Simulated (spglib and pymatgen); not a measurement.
Simulated powder pattern, Co Kα, λ = 1.79026 Å (kinematic, ideal powder, no thermal factors, no anomalous dispersion; the 14 strongest lines at most, above 1 %, up to 2θ = 90°):

| 2θ (°) | I/Imax (%) |
|---|---|
| 30.14 | 32 |
| 30.74 | 100 |
| 38.13 | 53 |
| 40.70 | 18 |
| 49.35 | 57 |
| 53.91 | 33 |
| 55.03 | 28 |
| 64.02 | 16 |
| 64.36 | 27 |
| 70.65 | 6.9 |
| 80.66 | 21 |
| 81.58 | 9.0 |
| 87.24 | 8.5 |
| 89.36 | 7.4 |

Problem. Pick the candidate that matches the pattern.
A. LaSmS2, R-3m, hexagonal axes (No. 166), a = b = 4.0744 Å, c = 20.0548 Å, α = β = 90.00°, γ = 120.00°
B. SmSF, P4/nmm, origin choice 1 (No. 129), a = b = 3.8754 Å, c = 6.8851 Å, α = β = γ = 90.00°
C. YSF, P6₃/mmc (No. 194), a = b = 4.0318 Å, c = 16.7198 Å, α = β = 90.00°, γ = 120.00°
D. CsSmS2, R-3m, hexagonal axes (No. 166), a = b = 4.1729 Å, c = 24.3148 Å, α = β = 90.00°, γ = 120.00°

Solution. B, SmSF, P4/nmm, origin choice 1 (No. 129), a = b = 3.8754 Å, c = 6.8851 Å, α = β = γ = 90.00°

Other candidates: CsSmS2, DFT-relaxed, Materials Project mp-9082; YSF, DFT-relaxed, Materials Project mp-3632; LaSmS2, DFT-relaxed, Materials Project mp-1222697.

The structure is the DFT-relaxed one (GGA, GGA+U or r2SCAN) of Materials Project entry mp-3931. Analysis: spglib and pymatgen, 0.01 Å.
